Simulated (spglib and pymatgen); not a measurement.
Space group P4/nmm, origin choice 1 (No. 129); a = b = 5.1812 Å, c = 9.9301 Å, α = β = γ = 90.00°

```
atom  site  symmetry       x       y       z
----  ----  --------  ------  ------  ------
Cs      2c       4mm  0.0000  0.5000  0.3000
Li      2c       4mm  0.5000  0.0000  0.0825
Br      2c       4mm  0.5000  0.0000  0.3341
Br      2a      -4m2  0.0000  0.0000  0.0000
```

Task: Generate every atomic position in the conventional cell.

Result: 8 atoms, in fractional coordinates:

```csv
atom,x,y,z
Cs,0.0000,0.5000,0.3000
Cs,0.5000,0.0000,0.7000
Li,0.0000,0.5000,0.9175
Li,0.5000,0.0000,0.0825
Br,0.0000,0.5000,0.6659
Br,0.5000,0.0000,0.3341
Br,0.0000,0.0000,0.0000
Br,0.5000,0.5000,0.0000
```

The structure is the DFT-relaxed one (GGA, GGA+U or r2SCAN) of Materials Project entry mp-23057. Analysis: spglib and pymatgen, 0.01 Å.
